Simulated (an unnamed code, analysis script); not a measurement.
# Free-standing square Co monolayer, spacing 2.65 Å: bilinear and biquadratic exchange by hand

One moment of a free-standing square Co monolayer, spacing 2.65 Å, with its lattice images, was turned under a lock. Fix two constants from two angles, and predict a withheld one.

Program: the unnamed code. Level of theory: PBE, PAW set soft_2. Results are calculated unless marked as measured.

## Step 1: The starting structure

The cell holds 2 atoms: 2 Co. Cell: a = 5.300 Å, b = 3.748 Å, c = 14.000 Å, α = 90.0°, β = 90.0°, γ = 45.0°. It derives from Co. An idealised lattice of chosen spacing, in vacuum. Vacuum lies along c.

## Step 2: One of the runs

File input.yaml:

```yaml
crystal:
  lattice:
    - [5.3, 0.0, 0.0]
    - [2.65, 2.65, 0.0]
    - [0.0, 0.0, 14.0]
  atoms:
    - { symbol: Co, position: [0.0, 0.0, 0.5], spin: 2.13, spin_axis: [0.0, 0.0, 1.0] }
    - { symbol: Co, position: [0.5, 0.0, 0.5], spin: 2.15, spin_axis: [0.0, 0.0, 1.0] }
kpoints:
  mp_grid: { grid: [14, 28, 1] }
hamiltonian:
  xc: pbe
scf:
  occupations: { method: fermi_dirac, width: 0.05 }
  max_iter: 120
  convergence: { dr2_threshold: 1.0e-08 }
basis:
  ecutwfc: 420.0
magnetization:
  noncollinear: true
magnetic_configurations:
  lock: { kind: ray, floor_fraction: 0.5 }
  seed: cold
  angular_fan:
    site: 1
    rotation_axis: [0, 1, 0]
    angles_deg: [0, 15, 30, 60, 90, 120, 150, 180]
```

Started as:

```
> dft run input.yaml --threads 4 --pin off --max-ram 16384MiB --backend cpu --events-out ev --progress --plain --runs-dir out
```

Numbers of over 12 decimals in the logs are rounded to 6 here.

Log:

```text
Engine: dft, aarch64-unknown-linux-gnu
Pseudopotentials: kind: paw
Pseudopotential: Co, paw, valence charge 17, recommended cutoff 420 eV (normal), Co.paw
Functional definition: PBE
  parameter kappa = 0.804
  parameter beta = 0.066725
  exchange = pbe_x(kappa = kappa, mu = beta*pi^2/3)
  correlation = pbe_c(beta = beta)
Crystal: 2 atoms, lattice volume = 196.630 Å³
Basis set: ecut = 420 eV, 3847 PW (Γ)
[...]
fan1.120                 converged     -10247.1962470                  +420.895     1.63e-4       1.24e-1      1    0     2
  fan1.150                 converged     -10247.1509320                  +466.230     2.92e-4       3.94e-2      1    0     2
  fan1.180                 converged     -10247.0829198                  +534.262    2.40e-16      4.79e-16      0    0     8
  no lower state was looked for behind 6 of the runs: none is made under a magnetisation constraint held to the close
[key lines of the parts left out:]
SCF converged after 32 iterations
Magnetization: |M| = 4.2290 μB,  M = (-0.0000, +0.0000, +4.2290) μB
Free energy (F): -10247.617182 eV
Fermi energy:    -1.801718 eV
```

It took 69 min on 4 threads of Arm Neoverse V1, shared host; peak memory 2.4 GiB; 4.6 h of CPU time.

## Step 3: The energies

The batch turns atom 1 of the input (counted from 0, Co) about y, from the ferromagnetic reference. Energies are those of the cell, corrected to the locked directions.

| angle θ (°) | E (meV) | turned moment (μB) |
| --- | --- | --- |
| 0 | 0.00 | 2.154 |
| 15 | 8.31 | 2.155 |
| 30 | ? | 2.155 |
| 90 | 290.20 | 2.075 |
| 120 | 420.90 | 2.001 |
| 150 | 466.23 | 1.945 |
| 180 | 534.26 | 1.957 |

Wanted: E at 30°.

## Step 4: Two constants

A bilinear term goes as cos θ and a biquadratic one as cos²θ, so E(θ) = A (1 − cos θ) + B sin²θ. At 180° the sine vanishes: A = E(180°)/2 = 534.26/2 = 267.130 meV. At 90°, E = A + B, so B = 290.20 − (267.130) = 23.070 meV.

| θ (°) | from A and B (meV) | computed (meV) |
| --- | --- | --- |
| 15 | 10.65 | 8.31 |
| 120 | 418.00 | 420.90 |
| 150 | 504.24 | 466.23 |

At 30°: 267.130 × 0.1340 + (23.070) × 0.2500 = 41.56 meV.

## Step 5: What came out

| Item | Value |
| --- | --- |
| A | 267 meV |
| B | 23.1 meV |
| predicted at 30° | 41.6 meV |
| computed at 30° | 33.0 meV |

The two constants predict 41.56 meV, and the batch gave 32.96 meV, so the form fails there. The form misses at 15° and 150°, so two constants do not describe this curve well. |B| is 8.6 % of |A|, so a Heisenberg term alone is not enough. A > 0: the reference is the lower of the two collinear ends. With two magnetic atoms a cell and E = −Σ J e·e over ordered pairs, A = 2 s J_sum with s = +1 for the reference, so the couplings of one atom to all images of the other sum to 134 meV. Couplings of the turned atom to its own images don't enter, and spin–orbit coupling is switched off. One collinear start was made, and the real order can be another. The moment changes along the turn, so A and B also hold that change. Energies are free energies at a smearing of 0.05 eV, and with partly filled levels differences shift, at times strongly, as the smearing goes to zero. The cell was taken as built, with atoms unrelaxed.

[Logs and program files are shortened in this print: banners, set-up blocks, solver, clock and traceback lines can be left out without a mark of their own.]

[Logs are printed without paths, hosts, clocks, repeated set-up lines and the standing remarks that a program may print on its own settings, such as how far it seeks lower states.]

[Hosts, paths, dates, database ids (printed as entryN), source tags and the programs' standing remarks are cut or masked in the printed files.]
